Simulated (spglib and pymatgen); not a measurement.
Space group P6₃/mmc (No. 194); a = b = 3.5745 Å, c = 14.8100 Å, α = β = 90.00°, γ = 120.00°

```json
[
 {"atom": "Na", "site": "2a", "symmetry": "-3m.", "x": "0.0000", "y": "0.0000", "z": "0.0000"},
 {"atom": "Nb", "site": "2b", "symmetry": "-6m2", "x": "0.0000", "y": "0.0000", "z": "0.2500"},
 {"atom": "Se", "site": "4f", "symmetry": "3m.", "x": "0.3333", "y": "0.6667", "z": "0.1388"}
]
```

Q: List the spots of the zero-order Laue zone for the beam along [101].

A: one of each Friedel pair, out to 0.97 1/Å (kinematic intensities, thin crystal, no double diffraction; above 0.5 % of the strongest):

| hkl | g (1/Å) | d (Å) | I (%) |
|---|---|---|---|
| 010 | 0.323 | 3.096 | 25 |
| 1 0 -1 | 0.330 | 3.030 | 100 |
| 1 -1 -1 | 0.330 | 3.030 | 100 |
| 2 -1 -2 | 0.576 | 1.737 | 31 |
| 020 | 0.646 | 1.548 | 6.7 |
| 2 0 -2 | 0.660 | 1.515 | 7.3 |
| 2 -2 -2 | 0.660 | 1.515 | 7.3 |
| 1 2 -1 | 0.857 | 1.166 | 15 |
| 1 -3 -1 | 0.857 | 1.166 | 15 |
| 2 1 -2 | 0.865 | 1.156 | 3.6 |
| 2 -3 -2 | 0.865 | 1.156 | 3.6 |
| 3 -1 -3 | 0.878 | 1.138 | 6.1 |
| 3 -2 -3 | 0.878 | 1.138 | 6.1 |
| 030 | 0.969 | 1.032 | 84 |

The structure is the DFT-relaxed one (GGA, GGA+U or r2SCAN) of Materials Project entry mp-7939. Worked out with spglib and pymatgen to 0.01 Å.
